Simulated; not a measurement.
## Al2SeTe monolayer in a perpendicular field

Aim: how the Al2SeTe monolayer screens a field along its normal, and what the field does to its bands. A positive field points along +c.

Main program and level: unnamed code; plane-wave DFT, PBE-D3(BJ), built-in PAW (set soft_1); PAW set soft_1.

## 1. Set-up

The cell holds 4 atoms: 1 Te, 2 Al and 1 Se. Cell: a = 3.947 Å, b = 3.947 Å, c = 40.186 Å, α = 90.0°, β = 90.0°, γ = 120.0°. Vacuum lies along c.

## 2. Relaxation

The starting cell is a guess, so the in-plane lattice and the atoms are relaxed first, with the slab cut off from its images along the normal.

The input, input.yaml:

```yaml
crystal:
  lattice:
    - [3.9468, 0.0, 0.0]
    - [-1.9734, 3.4180290637, 0.0]
    - [0.0, 0.0, 40.1855164787]
  atoms:
    - { symbol: Te, position: [0.3333333333, 0.6666666667, 0.442945657] }
    - { symbol: Al, position: [0.0, 0.0, 0.4751227846] }
    - { symbol: Al, position: [0.0, 0.0, 0.5353434863] }
    - { symbol: Se, position: [0.3333333333, 0.6666666667, 0.557054343] }
  periodic: [true, true, false]
kpoints:
  mp_grid: { grid: [12, 12, 1] }
hamiltonian:
  xc: pbe
  dispersion: d3bj
  pseudopotentials: { kind: paw, paw: { folder: soft_1 } }
scf:
  occupations: { method: fermi_dirac, width: 0.05 }
  convergence: { dr2_threshold: 1.0e-09 }
relax:
  f_tol: 0.004
  max_steps: 90
  cell: {}
output:
  write_potential: true
  write_density: true
  volumetric_format: npy
```

Started as:

```sh
$ dft run input.yaml --threads 2 --pin off --max-ram 3072MiB --backend cpu --events-out ev --progress --plain --runs-dir out
```

Numbers of over 12 decimals in the logs are rounded to 6 here.

The log of the run:

```text
Warning: relax.cell: scf.convergence.dr2_threshold = 1e-9 eV is looser than the 1.88025333054e-10 eV advised for a relaxation that steers and ends on the stress (1e-10 eV for each atom of the cell: 4, times the square of relax.cell.stress_2d_tol = 0.05 N/m over 14.6 Å (the atoms' height at the walk's start and 5 Å past either face), 3.428e-2 GPa, over a crystal's default 0.05). What an SCF threshold leaves in a stress goes as its square root, and in the free energy as the threshold itself, and one threshold admits the most on a small cell: [figures from the program's tests cut] Set scf.convergence.dr2_threshold to 1.88025333054e-10 eV or tighter. [rest of the remark cut]
Engine: dft, aarch64-unknown-linux-gnu
Pseudopotentials: kind: paw
Pseudopotential: Te, paw, valence charge 16, recommended cutoff 420 eV (normal), soft_1/Te.paw
Pseudopotential: Al, paw, valence charge 3, recommended cutoff 420 eV (normal), soft_1/Al.paw
Pseudopotential: Se, paw, valence charge 16, recommended cutoff 420 eV (normal), soft_1/Se.paw
Functional definition: PBE
  parameter kappa = 0.804
  parameter beta = 0.066725
  exchange = pbe_x(kappa = kappa, mu = beta*pi^2/3)
  correlation = pbe_c(beta = beta)
Crystal: 4 atoms, lattice volume = 542.114 Å³
Basis set: ecut = 420 eV, 10731 PW (Γ), exchange–correlation on 54×54×540 points (8 copies of the dense FFT grid, shifted against one another)
Bands: 23, of which v1, the nominal top of the filled ones, is band 19 counted from 1 (18 counted from 0)
Symmetry: 6 space group operations
Space group: P3m1 (ITA 156), of the structure as read, at distance tolerance 8.2e-5 Å
k-points: 19 of 144 (time reversal used)
Non-local potential: Te, projectors of the file, l = 0: 2, l = 1: 2, l = 2: 2, l = 3: 1
Non-local potential: Al, projectors of the file, l = 0: 2, l = 1: 2, l = 2: 1
Non-local potential: Se, projectors of the file, l = 0: 2, l = 1: 2, l = 2: 3, l = 3: 1
PAW form: soft (Blöchl's): semilocal exchange-correlation on the pseudo side does not see the compensation charge
PAW one-centre angular grid: Te, 590 points (default); XC on 64 Gauss nodes
PAW one-centre angular grid: Al, 110 points (default); XC on 64 Gauss nodes
PAW one-centre angular grid: Se, 590 points (default); XC on 64 Gauss nodes
Initial density: superposition of atomic densities (neutral atoms: chi_scale 0, normalization atom)
Initial wavefunctions: pseudopotential atomic-orbital guess
Functional: x = pbe(κ = 0.804, μ = 0.219515), c = pbe(β = 0.066725)
SCF iter   1: F=—  HF=-13527.263578 eV  |F-HF|=—  |Δ(HF+E_count)|=         —  Δρ=1.41e-2  dr2=1.49e0  ethr=3.10e-3  ⟨swp⟩=15.0  Hψ=3425  notcnv=0
preconditioner: auto → Resta (q_TF=auto, 1.752 Å⁻¹)  ε∞=1.6  [insulator: Δε(μ)=1.739 eV  Ē_g=8.573 eV  σ=0.050 eV  W_gap=1.00  n_scr=22 (ndim 8)  ℏωp=6.8 eV  f_vac=0.772  D(μ)=0.00/eV (n_scr^D=0)  ε∞_Penn≈1.6  vacuum switching on, ρ_ref=5.3e-3 e/Å³]
SCF iter   2: F=—  HF=-13526.965442 eV  |F-HF|=—  |Δ(HF+E_count)|=   2.98e-1  Δρ=6.77e-3  dr2=3.30e-1  ethr=3.10e-3  ⟨swp⟩=3.5  Hψ=873  notcnv=0
SCF iter   3: F=—  HF=-13526.977248 eV  |F-HF|=—  |Δ(HF+E_count)|=   1.18e-2  Δρ=3.15e-3  dr2=5.00e-1  ethr=8.68e-4  ⟨swp⟩=4.6  Hψ=934  notcnv=0
SCF iter   4: F=—  HF=-13526.915167 eV  |F-HF|=—  |Δ(HF+E_count)|=   6.21e-2  Δρ=1.25e-3  dr2=4.86e-2  ethr=8.68e-4  ⟨swp⟩=4.3  Hψ=864  notcnv=0
SCF iter   5: F=—  HF=-13526.909517 eV  |F-HF|=—  |Δ(HF+E_count)|=   5.65e-3  Δρ=5.24e-4  dr2=1.80e-3  ethr=1.28e-4  ⟨swp⟩=3.4  Hψ=744  notcnv=0
SCF iter   6: F=—  HF=-13526.909656 eV  |F-HF|=—  |Δ(HF+E_count)|=   1.40e-4  Δρ=2.17e-4  dr2=2.02e-4  ethr=4.74e-6  ⟨swp⟩=2.8  Hψ=789  notcnv=0
SCF iter   7: F=—  HF=-13526.909765 eV  |F-HF|=—  |Δ(HF+E_count)|=   1.08e-4  Δρ=4.10e-5  dr2=1.36e-5  ethr=5.31e-7  ⟨swp⟩=3.6  Hψ=842  notcnv=0
SCF iter   8: F=—  HF=-13526.909828 eV  |F-HF|=—  |Δ(HF+E_count)|=   6.29e-5  Δρ=1.16e-5  dr2=9.22e-7  ethr=3.58e-8  ⟨swp⟩=3.4  Hψ=838  notcnv=0
SCF iter   9: F=—  HF=-13526.909840 eV  |F-HF|=—  |Δ(HF+E_count)|=   1.18e-5  Δρ=3.27e-6  dr2=1.26e-7  ethr=2.43e-9  ⟨swp⟩=2.7  Hψ=684  notcnv=0
SCF iter  10: F=—  HF=-13526.909840 eV  |F-HF|=—  |Δ(HF+E_count)|=   6.51e-8  Δρ=9.78e-7  dr2=7.00e-9  ethr=3.31e-10  ⟨swp⟩=3.3  Hψ=808  notcnv=0
SCF iter  11: F=-13526.909840 eV  HF=-13526.909840 eV  |F-HF|=2.98e-10  |Δ(HF+E_count)|=   6.94e-9  Δρ=1.92e-7  dr2=2.71e-10  ethr=2.63e-12  ⟨swp⟩=12.2  Hψ=3311  notcnv=0
SCF 1 converged in 11 iterations: F = -13526.909840 eV  dr2 = 2.71e-10
  greatest PAW one-centre occupation: 1.000 electrons in one spin orbital (limit 2), on the Se atom at site 3 (counted from 0), in its partial waves of l = 2
relax step   1: F+E_penalty+E_count = -13526.90983967 eV  Δ(F+E_penalty+E_count) = +0.000e0 eV  max|allowed force component| = 1.142e0 eV/Å  Δτ_max = 0.0000 Å  P = +1.401 N/m  Ω = 542.114 Å³  fix = [c, alpha, beta]  reactions: c +0.000 N/m  (11 SCF iters, accepted)
Crystal: 4 atoms, lattice volume = 539.740 Å³
Basis set: ecut = 420 eV, 10683 PW (Γ), exchange–correlation on 54×54×540 points (8 copies of the dense FFT grid, shifted against one another)
Initial density: handed on by an earlier stage of this run
Initial wavefunctions: those handed on with the density
iter 1 solved again at ethr=2.65e-4 eV; its pass at ethr=3.10e-3 eV (dr2=1.01e-1 eV) is discarded
SCF iter   1: F=—  HF=-13527.121067 eV  |F-HF|=—  |Δ(HF+E_count)|=         —  Δρ=3.22e-3  dr2=1.02e-1  ethr=2.65e-4  ⟨swp⟩=2.1  Hψ=3798  notcnv=0
preconditioner: auto → Resta (q_TF=auto, 1.753 Å⁻¹)  ε∞=1.7  [insulator: Δε(μ)=1.548 eV  Ē_g=8.271 eV  σ=0.050 eV  W_gap=1.00  n_scr=22 (ndim 8)  ℏωp=6.8 eV  f_vac=0.770  D(μ)=0.00/eV (n_scr^D=0)  ε∞_Penn≈1.7  vacuum switching on, ρ_ref=5.0e-3 e/Å³]
SCF iter   2: F=—  HF=-13527.106455 eV  |F-HF|=—  |Δ(HF+E_count)|=   1.46e-2  Δρ=1.56e-3  dr2=3.09e-2  ethr=2.65e-4  ⟨swp⟩=4.8  Hψ=834  notcnv=0
SCF iter   3: F=—  HF=-13527.101362 eV  |F-HF|=—  |Δ(HF+E_count)|=   5.09e-3  Δρ=9.23e-4  dr2=4.61e-3  ethr=8.14e-5  ⟨swp⟩=3.7  Hψ=923  notcnv=0
SCF iter   4: F=—  HF=-13527.101569 eV  |F-HF|=—  |Δ(HF+E_count)|=   2.07e-4  Δρ=3.98e-4  dr2=3.63e-3  ethr=1.21e-5  ⟨swp⟩=3.3  Hψ=768  notcnv=0
SCF iter   5: F=—  HF=-13527.101216 eV  |F-HF|=—  |Δ(HF+E_count)|=   3.53e-4  Δρ=1.48e-4  dr2=1.30e-4  ethr=9.56e-6  ⟨swp⟩=2.4  Hψ=568  notcnv=0
SCF iter   6: F=—  HF=-13527.101230 eV  |F-HF|=—  |Δ(HF+E_count)|=   1.35e-5  Δρ=4.84e-5  dr2=8.88e-6  ethr=3.43e-7  ⟨swp⟩=3.1  Hψ=738  notcnv=0
SCF iter   7: F=—  HF=-13527.101252 eV  |F-HF|=—  |Δ(HF+E_count)|=   2.25e-5  Δρ=1.17e-5  dr2=5.56e-7  ethr=2.34e-8  ⟨swp⟩=3.1  Hψ=855  notcnv=0
[...]
SCF iter   5: F=—  HF=-13527.114643 eV  |F-HF|=—  |Δ(HF+E_count)|=   5.16e-5  Δρ=6.33e-5  dr2=1.92e-5  ethr=1.07e-6  ⟨swp⟩=2.7  Hψ=647  notcnv=0
SCF iter   6: F=—  HF=-13527.114684 eV  |F-HF|=—  |Δ(HF+E_count)|=   4.13e-5  Δρ=1.70e-5  dr2=4.63e-6  ethr=5.04e-8  ⟨swp⟩=2.7  Hψ=679  notcnv=0
SCF iter   7: F=—  HF=-13527.114686 eV  |F-HF|=—  |Δ(HF+E_count)|=   1.20e-6  Δρ=2.82e-6  dr2=8.63e-8  ethr=1.22e-8  ⟨swp⟩=3.1  Hψ=698  notcnv=0
SCF iter   8: F=—  HF=-13527.114696 eV  |F-HF|=—  |Δ(HF+E_count)|=   1.02e-5  Δρ=6.80e-7  dr2=7.06e-9  ethr=2.27e-10  ⟨swp⟩=3.2  Hψ=856  notcnv=0
SCF iter   9: F=-13527.114696 eV  HF=-13527.114696 eV  |F-HF|=1.47e-10  |Δ(HF+E_count)|=   2.90e-9  Δρ=2.21e-7  dr2=3.59e-10  ethr=2.63e-12  ⟨swp⟩=12.5  Hψ=3349  notcnv=0
SCF 3 converged in 9 iterations: F = -13527.114696 eV  dr2 = 3.59e-10
relax step   3: F+E_penalty+E_count = -13527.11469584 eV  Δ(F+E_penalty+E_count) = -1.343e-2 eV  max|allowed force component| = 1.373e-1 eV/Å  Δτ_max = 0.0542 Å  P = -0.337 N/m  Ω = 533.543 Å³  energy of the carried Pulay correction = +1.983e-4 eV  fix = [c, alpha, beta]  reactions: c -0.000 N/m  (9 SCF iters, accepted)
[...]
relax step   4: F+E_penalty+E_count = -13527.11626207 eV  Δ(F+E_penalty+E_count) = -1.566e-3 eV  max|allowed force component| = 1.913e-2 eV/Å  Δτ_max = 0.0120 Å  P = -0.096 N/m  Ω = 530.670 Å³  energy of the carried Pulay correction = +2.655e-4 eV  fix = [c, alpha, beta]  reactions: c -0.000 N/m  (9 SCF iters, accepted)
[...]
relax step   5: F+E_penalty+E_count = -13527.11634457 eV  Δ(F+E_penalty+E_count) = -8.250e-5 eV  max|allowed force component| = 9.930e-3 eV/Å  Δτ_max = 0.0014 Å  P = -0.007 N/m  Ω = 530.042 Å³  energy of the carried Pulay correction = +2.802e-4 eV  fix = [c, alpha, beta]  reactions: c -0.000 N/m  (7 SCF iters, accepted)
[...]
relax step   6: F+E_penalty+E_count = -13527.11635452 eV  Δ(F+E_penalty+E_count) = -9.943e-6 eV  max|allowed force component| = 4.473e-3 eV/Å  Δτ_max = 0.0008 Å  P = +0.003 N/m  Ω = 529.809 Å³  energy of the carried Pulay correction = +2.857e-4 eV  fix = [c, alpha, beta]  reactions: c +0.000 N/m  (6 SCF iters, accepted)
[...]
relax step   7: F+E_penalty+E_count = -13527.11635404 eV  Δ(F+E_penalty+E_count) = +4.778e-7 eV  max|allowed force component| = 2.540e-5 eV/Å  Δτ_max = 0.0002 Å  P = -0.000 N/m  Ω = 529.882 Å³  energy of the carried Pulay correction = +2.840e-4 eV  fix = [c, alpha, beta]  reactions: c -0.000 N/m  (5 SCF iters, accepted)
Initial wavefunctions: pseudopotential atomic-orbital guess (no wavefunctions were taken with the density)
iter 1 solved again at ethr=1.27e-6 eV; its pass at ethr=3.10e-3 eV (dr2=4.82e-4 eV) is discarded
SCF iter   1: F=—  HF=-13527.116051 eV  |F-HF|=—  |Δ(HF+E_count)|=         —  Δρ=7.89e-6  dr2=1.30e-7  ethr=1.27e-6  ⟨swp⟩=5.5  Hψ=4940  notcnv=0
eigensolver tolerance schedule: the retry pair's looser diagonalisation over-reported the residual by 3704.09 of it (diagonalisation noise at an unbounded share of the residual, at the tolerance the schedule requests for it); recorded, not acted on — ethr = c·dr2/N_el stays at c = 1.0e-1
SCF iter   2: F=—  HF=-13527.116093 eV  |F-HF|=—  |Δ(HF+E_count)|=   4.12e-5  Δρ=3.50e-6  dr2=5.61e-8  ethr=3.42e-10  ⟨swp⟩=5.8  Hψ=1522  notcnv=0
SCF iter   3: F=—  HF=-13527.116093 eV  |F-HF|=—  |Δ(HF+E_count)|=   2.83e-8  Δρ=1.98e-6  dr2=1.22e-8  ethr=1.48e-10  ⟨swp⟩=2.3  Hψ=696  notcnv=0
SCF iter   4: F=—  HF=-13527.116093 eV  |F-HF|=—  |Δ(HF+E_count)|=   1.41e-8  Δρ=9.60e-7  dr2=3.68e-9  ethr=3.20e-11  ⟨swp⟩=3.5  Hψ=815  notcnv=0
SCF iter   5: F=—  HF=-13527.116093 eV  |F-HF|=—  |Δ(HF+E_count)|=   3.41e-9  Δρ=4.57e-7  dr2=1.46e-9  ethr=9.68e-12  ⟨swp⟩=2.4  Hψ=582  notcnv=0
SCF iter   6: F=-13527.116093 eV  HF=-13527.116093 eV  |F-HF|=3.82e-11  |Δ(HF+E_count)|=  4.75e-10  Δρ=2.34e-7  dr2=2.12e-10  ethr=2.63e-12  ⟨swp⟩=15.5  Hψ=3339  notcnv=0
SCF 8 converged in 6 iterations: F = -13527.116093 eV  dr2 = 2.12e-10
relax step   8: F+E_penalty+E_count = -13527.11609271 eV  Δ(F+E_penalty+E_count) = +2.613e-4 eV  max|allowed force component| = 4.372e-5 eV/Å  Δτ_max = 0.0000 Å  P = -0.002 N/m  Ω = 529.882 Å³  fix = [c, alpha, beta]  reactions: c -0.000 N/m  stress off target by 2.08e-3 N/m on what of the cell is left free  SCF on the basis re-selected at this cell (its energy is not comparable with the rows above)  (6 SCF iters)
basis re-selected at this cell: Δ(F+E_penalty+E_count) = +2.613e-4 eV, ΔP = -0.002 N/m vs the last step (what re-selecting the basis moved, of the pressure what is left beyond the Pulay correction that the steps carried, after the strain that the cell walked since its last selection, with what the two solves' SCF thresholds leave and, on support functions, any second-order correction that the steps lacked; it is no m [...]
WARN: The input density's exchange-correlation potential varies sharply where the density is thin. Do not read a vacuum level from v_tot or v_xc, or from such a field of the output density. On a cell that repeats whose density bears no net charge and no dipole along the vacuum's axis use v_es (v_loc + v_h of the components); under efield.dipole_correction with no amplitude use v_es + v_field, which holds any external [...]
SCF converged after 6 iterations
Free energy (F): -13527.116093 eV
Harris-Foulkes:  -13527.116093 eV  (|F-HF|=3.82e-11)
Internal energy: -13527.116093 eV  (E = F + TS)
E sigma→0 (E₀):  -13527.116093 eV
Entropy (-TS):   -0.000000 eV (-0.000 meV/atom)
Fermi energy:    -4.489551 eV
--- Per-component energies (eV) ---
  E_band       = -1119.935444
  E_kinetic    = 326.696241
  E_local      = -77355.250219  (includes V_loc(G=0)·N_el)
  E_nonlocal   = -266.984915
  E_hartree    = 38509.410594
  E_xc         = -281.376428
  E_vxc        = -248.500764  (∫ρ·V_xc dr)
  E_paw        = -7742.109929  (= ΣΔE_a)
  E_vpaw       = -594.717873  (= ΣTr[D̂ρ^β])
  E_aug_tail   = -0.000296  (compensation charges beyond the density's cutoff)
  E_ewald      = 33283.406344
  E_disp       = -0.907485  (pairwise vdW)
  E_smearing   = -0.000000  (= −TS)
  E_closure    = -0.000000  (closes the sum)
  Σ components = -13527.116093   (vs F -13527.116093, Δ=0.00e0)
--- Forces (eV/Å), atoms counted from 1 ---
  atom   1  Te     0.00000000     0.00000000    -0.00002692
  atom   2  Al     0.00000000    -0.00000000     0.00002863
  atom   3  Al     0.00000000    -0.00000000    -0.00004440
  atom   4  Se     0.00000000     0.00000000     0.00003997
  max |Σ_I F_I| component: 2.72e-6 eV/Å
--- 2D stress c σ (N/m, compression-positive) ---
       -0.002081       0.000000      -0.000000
        0.000000      -0.002081       0.000000
       -0.000000       0.000000      -0.000000
  P = ½ c Tr σ = -0.0021 N/m
--- Band table (eV; the first three rows and the last of 19) ---
  k-point 0: bands = [... 15 lower, -6.8613, -5.7613, -5.2522, -5.2522, -3.3195, -1.6687, -1.1670, -1.1670]
  k-point 1: bands = [... 15 lower, -6.9449, -5.9060, -5.6283, -5.3890, -2.9243, -1.5789, -1.1473, -1.0287]
  k-point 2: bands = [... 15 lower, -7.1549, -6.9622, -5.7139, -5.6185, -2.5304, -1.9998, -0.8620, -0.7637]
  k-point 18: bands = [... 15 lower, -8.8230, -7.6292, -6.8027, -6.7538, -3.6098, -1.8862, -1.4372, -0.6138]
  the weakly bound empty levels are not read free of the cell's end (no_gap_told)
--- Relaxed structure (7 steps of the walk, 7 accepted, 1 SCFs on fresh bases) ---
  F+E_penalty+E_count = -13527.11609271 eV   max|allowed force component| = 4.372e-5 eV/Å   (the final SCF, on the basis selected at the relaxed cell)
  cell:  # Å, volume = 529.8817 Å³
    - [3.902019, 0, 0]
    - [-1.951009, 3.379247, 0]
    - [0, 0, 40.1855164787]
  atoms:
    - { symbol: Te, position: [0.333333, 0.666667, 0.438505] }
    - { symbol: Al, position: [-3.963250019176827e-18, -3.813979130358517e-17, 0.472520] }
    - { symbol: Al, position: [1.1474977638067023e-18, -3.6679577651304164e-17, 0.536097] }
    - { symbol: Se, position: [0.333333, 0.666667, 0.563344] }
```

Run time: 1.8 min. Hardware: 2 threads of Arm Neoverse V1, shared host; peak memory 0.74 GiB.

Step by step:

```tsv
step	energy less that of the first step (eV)	largest force component (eV/Å)	volume (Å³)
1	0.0000	1.1420	542.11
2	-0.1914	0.3640	539.74
3	-0.2049	0.1373	533.54
4	-0.2064	0.0191	530.67
5	-0.2065	0.0099	530.04
6	-0.2065	0.0045	529.81
7	-0.2065	0.0000	529.88
8*	-0.2063	0.0000	529.88
```

Relaxation steps marked * repeat the geometry before them on a plane-wave basis chosen anew for their cell, so energy and pressure can jump there.

The run keeps the 6 symmetry operations that it works with, so distortions that break them were not tested.

```tsv
cell as run	before	after	change
a (Å)	3.947	3.902	-1.1 %
b (Å)	3.947	3.902	-1.1 %
```

The atoms that moved most (Å, along periodic axes as changes of fractional coordinates times the final cell, across vacuum about the mean position):

```tsv
atom	dx	dy	dz	length
Se4	0.000	0.000	0.253	0.253
Te1	0.000	0.000	-0.178	0.178
Al2	0.000	0.000	-0.105	0.105
Al3	0.000	0.000	0.030	0.030
```

The relaxed structure:

```cif
data_structure
_symmetry_space_group_name_H-M 'P 1'
_symmetry_Int_Tables_number 1
_cell_length_a 3.9020
_cell_length_b 3.9020
_cell_length_c 40.1855
_cell_angle_alpha 90.000
_cell_angle_beta 90.000
_cell_angle_gamma 120.000
_cell_volume 529.88
loop_
_atom_site_label
_atom_site_type_symbol
_atom_site_fract_x
_atom_site_fract_y
_atom_site_fract_z
_atom_site_occupancy
Te1 Te 0.33333 0.66667 0.43851 1
Al2 Al 0.00000 0.00000 0.47252 1
Al3 Al 0.00000 0.00000 0.53610 1
Se4 Se 0.33333 0.66667 0.56334 1
```

The lattice constant a goes from 3.947 to 3.902 Å.

(Part 1 of 2 ends here.)

[Logs are printed without paths, hosts, clocks, repeated set-up lines and the standing remarks that a program may print on its own settings, such as how far it seeks lower states.]

[Hosts, paths, dates, database ids (printed as entryN), source tags and the programs' standing remarks are cut or masked in the printed files.]

[Maps of the electrostatic potential energy from the program leave out the sawtooth potential of an applied field or a dipole correction, so their vacuum need not be flat; planar profiles and work functions include it.]
